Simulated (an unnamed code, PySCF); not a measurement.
Process, species as SMILES: [NaH] (NaH) -> [NaH] (NaH) as doublet, charge -1 (an electron is taken up)
Structures are relaxed separately at B3LYP-D3(BJ)/def2-TZVP in the unnamed code. A spin state is the lowest found, not a proven ground state.

Wanted: adiabatic electron affinity (0 K, with B3LYP-D3(BJ) harmonic zero-point energies from PySCF), positive where the reaction releases energy, in eV. Cores are frozen in the correlated levels unless marked. UHF or UKS for open shells. Spin-orbit coupling is left out. Non-relativistic. Anions need diffuse functions: def2-D sets add few; the other sets have none. 

```tsv
level	program	adiabatic electron affinity (eV)
r2SCAN/def2-TZVPD	unnamed code	0.38
B97M-V/def2-TZVPD	unnamed code	0.26
PBE0/def2-QZVPP	unnamed code	0.43
r2SCANh-D4/def2-TZVPD	unnamed code + dftd4	0.40
CCSD/def2-TZVPPD	unnamed code	0.29
CCSDT/def2-SVP	unnamed code	-0.03
```
